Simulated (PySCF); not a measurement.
Gas-phase reaction: 2 GeF4 + 3 HF + 3 NH ⇌ 2 GeH3F + 3 NF3

Computed with PySCF and rigid-rotor harmonic-oscillator thermochemistry at 1 bar. † marks an energy on the PBE0/def2-TZVP geometry and frequencies; other levels use their own. Open shells (unrestricted): NH (multiplicity 3); the rest are closed-shell singlets. B3LYP is the form with VWN-RPA correlation. Ge: all electrons, no relativistic terms.

PBE0/def2-SVP† gives ΔH°(298 K) = 1025 kJ.

### Question
What do ωB97M-V/def2-TZVP†, PBE0/def2-TZVP, B3LYP/def2-TZVP† give?

### Answer
ωB97M-V/def2-TZVP†: 1158 kJ; PBE0/def2-TZVP: 1136 kJ; B3LYP/def2-TZVP†: 1170 kJ. For scale, ΔH°(298 K) is 1025 kJ at this level, 1158 kJ at ωB97M-V/def2-TZVP†, and runs from -100 to 1927 kJ over the 20 levels computed.
